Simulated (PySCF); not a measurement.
Isomers of C2H5NO. All species are isolated molecules in the gas phase. One relaxed conformer stands for each flexible species; it need not be the lowest. Strings in code marks are SMILES.

Calculation: B3LYP-D3(BJ)/def2-TZVP (PySCF 2.14.0). All candidates: neutral, multiplicity 1. B3LYP has the VWN-RPA correlation part, as in Gaussian. Delta-SCF ions had no search for a lower state. Excitations are Tamm–Dancoff values on a coarser integration grid. The basis has no diffuse functions, so Rydberg states are missing or too high.

* **vertical ionisation energy (Delta-SCF)**: 9.98 eV
* **T1 excitation (TDA)**: 5.25 eV
* **HOMO–LUMO gap**: 7.63 eV

Say which member has these values.
A. `CC(N)=O`
B. `[H]/N=C\OC` (C–O–C–N torsion 0°)
C. `[H]/N=C\CO` (N–C–C–O torsion -4°, C–C–O–H torsion -74°)
D. `CNC=O` (C–N–C–O torsion 0°)

D, `CNC=O` (C–N–C–O torsion 0°). The others give `[H]/N=C\OC` (C–O–C–N torsion 0°): 10.57 eV, 5.32 eV, 8.08 eV; `CC(N)=O`: 9.78 eV, 5.18 eV, 7.49 eV; `[H]/N=C\CO` (N–C–C–O torsion -4°, C–C–O–H torsion -74°): 10.05 eV, 4.56 eV, 7.00 eV
